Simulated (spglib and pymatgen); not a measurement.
**Ba$_{2}$InBrO$_{3}$ structure problem**

The cell below is in an arbitrary setting: basis, origin, orientation and order of atoms are not standard.

```
CELL_PARAMETERS angstrom
      4.31416     4.31416    15.73323
      4.31416     0.00000    15.73323
      0.00000     4.31416   -15.73323
ATOMIC_POSITIONS crystal
  Ba 0.03382 0.53681 0.27360
  Ba 0.71428 0.35635 0.09314
  Ba 0.46616 0.60447 0.34126
  Ba 0.28194 0.28869 0.02548
  Br 0.94978 0.12085 0.85764
  Br 0.79832 0.77231 0.50910
  In 0.58059 0.99004 0.72683
  In 0.16751 0.90312 0.63991
  O  0.64406 0.92657 0.16336
  O  0.10404 0.46659 0.70338
  O  0.44632 0.12431 0.86110
  O  0.30178 0.76885 0.50564
  O  0.64406 0.42657 0.66336
  O  0.10404 0.96659 0.20338
```

What is the symmetry of this crystal? Give space group, standard cell and sites.

Tetragonal, point group 4/mmm, Pearson symbol tP14; the primitive cell holds 14 atoms. Sites, in one of the equivalent choices of origin:

Space group P4/nmm, origin choice 1 (No. 129); a = b = 4.314 Å, c = 15.733 Å, α = β = γ = 90.00°

| atom | site | symmetry | x | y | z |
|---|---|---|---|---|---|
| Ba | 2c | 4mm | 0.5000 | 0.0000 | 0.3402 |
| Ba | 2c | 4mm | 0.5000 | 0.0000 | 0.0921 |
| In | 2c | 4mm | 0.0000 | 0.5000 | 0.2065 |
| Br | 2c | 4mm | 0.0000 | 0.5000 | 0.4243 |
| O | 4f | 2mm. | 0.0000 | 0.0000 | 0.2300 |
| O | 2c | 4mm | 0.0000 | 0.5000 | 0.0723 |

Coordinates from mp-555212 of the Materials Project (computed, not measured). Analysis: spglib and pymatgen, 0.01 Å.
